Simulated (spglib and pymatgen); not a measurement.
```
CELL_PARAMETERS angstrom
      5.18541     0.00000     0.00000
      0.00000     5.18541     0.00000
      0.00000     0.00000     5.18541
ATOMIC_POSITIONS crystal
  Nb 0.25000 0.00000 0.50000
  Nb 0.75000 0.00000 0.50000
  Nb 0.50000 0.75000 0.00000
  Nb 0.50000 0.25000 0.00000
  Nb 0.00000 0.50000 0.75000
  Nb 0.00000 0.50000 0.25000
  Ga 0.00000 0.00000 0.00000
  Ga 0.50000 0.50000 0.50000
```

Problem. Give it as an XYZ file.

Solution. 
```xyz
8
Lattice="5.1854 0.0000 0.0000 0.0000 5.1854 0.0000 0.0000 0.0000 5.1854" Properties=species:S:1:pos:R:3 pbc="T T T"
Nb     1.2964     0.0000     2.5927
Nb     3.8891     0.0000     2.5927
Nb     2.5927     3.8891     0.0000
Nb     2.5927     1.2964     0.0000
Nb     0.0000     2.5927     3.8891
Nb     0.0000     2.5927     1.2964
Ga     0.0000     0.0000     0.0000
Ga     2.5927     2.5927     2.5927
```

Structure: Materials Project mp-2670, relaxed with DFT. (spglib and pymatgen; tolerance 0.01 Å.)
